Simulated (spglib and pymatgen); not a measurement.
**DyBi2ClO4 in P4/mmm**

Space group P4/mmm (No. 123); a = b = 3.897 Å, c = 9.076 Å, α = β = γ = 90.00°

| atom | site | symmetry | x | y | z |
|---|---|---|---|---|---|
| Dy | 1a | 4/mmm | 0.0000 | 0.0000 | 0.0000 |
| Bi | 2h | 4mm | 0.5000 | 0.5000 | 0.2770 |
| Cl | 1b | 4/mmm | 0.0000 | 0.0000 | 0.5000 |
| O | 4i | 2mm. | 0.0000 | 0.5000 | 0.1527 |

Question: Do the factor-group analysis of the Γ-point phonons.

Answer: Point group 4/mmm, 8 atoms in the primitive cell, 24 modes. Γ = 2A1g + B1g + 3Eg + 4A2u + B2u + 5Eu. Acoustic: A2u + Eu. IR active: 3A2u + 4Eu. Raman active: 2A1g + B1g + 3Eg. Silent: B2u. (Labels as in phonopy's character tables, standard setting.)

Coordinates from mp-552008 of the Materials Project (computed, not measured). (spglib and pymatgen; tolerance 0.01 Å.)
